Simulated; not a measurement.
PBE against PBE0 for AlH2(NMe3). Each level is taken at its own relaxed geometries (where no basis is named, def2-TZVP; DFT functionals carry a dispersion term only where D3 is named).

The structure compared is the lowest at PBE0 among those that both levels reach and that pass the checks made (modes over 15 cm⁻¹, clear bonding, no singlet with degenerate open orbitals and, where defined, T1 under 0.022 for singlets or 0.03 for open shells and <S²> within 0.1 of the pure value). Its geometry at PBE0:

```xyz
16

Al     0.1188     0.7283     1.9515
H     -0.7573     2.0590     1.7008
H      1.7222     0.8996     1.9823
C     -1.4609    -0.3324    -0.2578
N     -0.0459    -0.0875     0.0440
C      0.7088    -1.3446    -0.0122
C      0.5113     0.8740    -0.9160
H     -1.5757    -0.7435    -1.2677
H     -2.0117     0.6053    -0.1819
H     -1.8688    -1.0363     0.4687
H      1.7507    -1.1494     0.2424
H      0.6534    -1.7849    -1.0147
H      0.2976    -2.0458     0.7150
H      0.4449     0.4818    -1.9386
H     -0.0422     1.8104    -0.8488
H      1.5548     1.0662    -0.6671
```
Charge 0, spin multiplicity 2.

```csv
quantity,PBE,r2SCAN,B3LYP (VWN5),PBE0,PBE − PBE0
mean Al–H bond of the doublet (Å),1.623,1.612,1.608,1.613,+0.010
mean C–H bond of the doublet (Å),1.100,1.092,1.091,1.092,+0.007
mean N–Al bond of the doublet (Å),2.108,2.076,2.111,2.081,+0.027
mean N–C bond of the doublet (Å),1.481,1.477,1.480,1.468,+0.013
highest mode of the doublet (cm⁻¹),3079,3148,3141,3164,-85
harmonic zero-point energy of the doublet (kcal/mol),82.57,84.98,84.99,85.33,-2.76
```

Open shells are unrestricted. Only some starts were tried; other isomers or loose complexes may lie lower. Multiplicity 4 is left out (borderline bonding at PBE0). Modes are matched by rank, not by symmetry. The multiplicity alone is fixed; the levels may sit in different spatial states. 

PBE0 is itself an approximate functional, so these are differences between two approximations. Differences are taken before rounding.
Like structures have the same bonds, angles within 12° and torsions within 30°; open shells and d-metal species must also agree within 0.045 Å and 12 % in the top mode, and such a diatomic may not be both longer by over 0.015 Å and stiffer by over 3 % at one level, to screen out the grossest mismatches of electronic state.
Bonds are judged by distance (1.2 times the sum of covalent radii, 1.32 for bridging hydrogen, 1.5 where pieces are held stiffly; atoms across a flat four-ring of two O, N, S or halogen bridges, and doubly bridged s-block atoms, are not joined).
